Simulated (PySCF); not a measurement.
Gas-phase reaction: InF3 + 3 Br2 ⇌ InBr3 + 3 BrF

Method: PySCF energies (xtb for GFN2) plus ideal-gas RRHO corrections (1 bar). † marks an energy on the PBE0/def2-TZVP geometry and frequencies; other levels use their own. CCSD(T) freezes the core. All species are closed-shell singlets. B3LYP is the form with VWN-RPA correlation. In: scalar-relativistic def2 core potential, no spin-orbit coupling. Br: all electrons, no relativistic terms. CCSD(T) isn't extrapolated to the basis-set limit.

```tsv
level	ΔH°(298 K), kJ
B3LYP/def2-TZVP†	196
BLYP/def2-TZVP†	199
CCSD(T)/def2-TZVPP†	188
GFN2-xTB	196
HF/def2-TZVP†	195
PBE0/def2-QZVP†	[?]
PBE0/def2-SVP†	[?]
r2SCAN/def2-TZVP†	[?]
LDA/def2-TZVP†	183
ωB97X-V/def2-TZVP†	[?]
```

### Question
Some entries are withheld; supply them.

### Answer

- PBE0/def2-QZVP†, ΔH°(298 K), kJ: 198
- PBE0/def2-SVP†, ΔH°(298 K), kJ: 185
- r2SCAN/def2-TZVP†, ΔH°(298 K), kJ: 197
- ωB97X-V/def2-TZVP†, ΔH°(298 K), kJ: 187
